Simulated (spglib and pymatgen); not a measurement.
This cell was written in a non-standard basis with a shifted origin.

```cif
data_O12Tm6W
_chemical_formula_sum 'O12 Tm6 W1'
_space_group_name_H-M_alt 'P 1'
_space_group_IT_number 1
_cell_length_a 9.60436
_cell_length_b 6.32832
_cell_length_c 11.50180
_cell_angle_alpha 123.381
_cell_angle_beta 90.000
_cell_angle_gamma 40.638
loop_
_space_group_symop_operation_xyz
  'x, y, z'
loop_
_atom_site_label
_atom_site_type_symbol
_atom_site_fract_x
_atom_site_fract_y
_atom_site_fract_z
_atom_site_occupancy
O1 O 0.92863 0.30866 0.96917 1
O2 O 0.17315 0.62724 0.43415 1
O3 O 0.45621 0.69324 0.03971 1
O4 O 0.23634 0.57878 0.92525 1
O5 O 0.81417 0.64299 0.30350 1
O6 O 0.21169 0.37466 0.57473 1
O7 O 0.95929 0.21481 0.41488 1
O8 O 0.57067 0.35891 0.70538 1
O9 O 0.79944 0.62706 0.82713 1
O10 O 0.14850 0.42312 0.08363 1
O11 O 0.58540 0.37484 0.18175 1
O12 O 0.42555 0.78709 0.59400 1
Tm1 Tm 0.94784 0.78370 0.86041 1
Tm2 Tm 0.43700 0.21820 0.14847 1
Tm3 Tm 0.12161 0.31634 0.39305 1
Tm4 Tm 0.73059 0.39197 0.32224 1
Tm5 Tm 0.26323 0.68556 0.61583 1
Tm6 Tm 0.65425 0.60993 0.68664 1
W1 W 0.19242 0.00095 0.00444 1
```

Problem. What is the symmetry of this crystal? Give space group, standard cell and sites.

Solution. Trigonal, point group -3, Pearson symbol hR19; the primitive cell holds 19 atoms. Sites, in one of the equivalent choices of origin:

Space group R-3, hexagonal axes (No. 148); a = 9.6044 Å, b = 9.6044 Å, c = 9.1486 Å, α = 90.00°, β = 90.00°, γ = 120.00°

```csv
atom,site,symmetry,x,y,z
Tm,18f,1,0.2934,0.4130,0.0244
W,3a,-3.,0.0000,0.0000,0.0000
O,18f,1,0.1847,0.1496,0.1143
O,18f,1,0.0309,0.2215,0.3989
```

The structure is the DFT-relaxed one (GGA, GGA+U or r2SCAN) of Materials Project entry mp-756123. (spglib and pymatgen; tolerance 0.01 Å.)
